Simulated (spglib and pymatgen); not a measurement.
Simulated powder pattern, Cu Kα1, λ = 1.54056 Å (kinematic, ideal powder, no thermal factors, no anomalous dispersion; the 14 strongest lines at most, above 1 %, up to 2θ = 90°):

| 2θ (°) | I/Imax (%) |
|---|---|
| 22.72 | 12 |
| 34.83 | 77 |
| 38.77 | 44 |
| 40.44 | 50 |
| 41.46 | 100 |
| 44.39 | 24 |
| 46.39 | 36 |
| 48.68 | 23 |
| 53.09 | 19 |
| 62.45 | 14 |
| 65.08 | 19 |
| 66.98 | 23 |
| 73.54 | 28 |
| 79.71 | 27 |

Task: To which candidate does the pattern belong?
(A) Er(MnGe)2, I4/mmm (No. 139), a = b = 4.0478 Å, c = 10.9294 Å, α = β = γ = 90.00°
(B) Er(MnGe)6, P6/mmm (No. 191), a = b = 5.1469 Å, c = 8.1559 Å, α = β = 90.00°, γ = 120.00°
(C) Ca(MnGe)2, I4/mmm (No. 139), a = b = 4.2037 Å, c = 10.9567 Å, α = β = γ = 90.00°
(D) Sm(MnGe)2, I4/mmm (No. 139), a = b = 4.1339 Å, c = 11.0814 Å, α = β = γ = 90.00°

Result: B, Er(MnGe)6, P6/mmm (No. 191), a = b = 5.1469 Å, c = 8.1559 Å, α = β = 90.00°, γ = 120.00°

Other candidates: Sm(MnGe)2, DFT-relaxed, Materials Project mp-20646; Ca(MnGe)2, DFT-relaxed, Materials Project mp-19824; Er(MnGe)2, DFT-relaxed, Materials Project mp-4487.

Structure: Materials Project mp-3453, relaxed with DFT. Analysis: spglib and pymatgen, 0.01 Å.
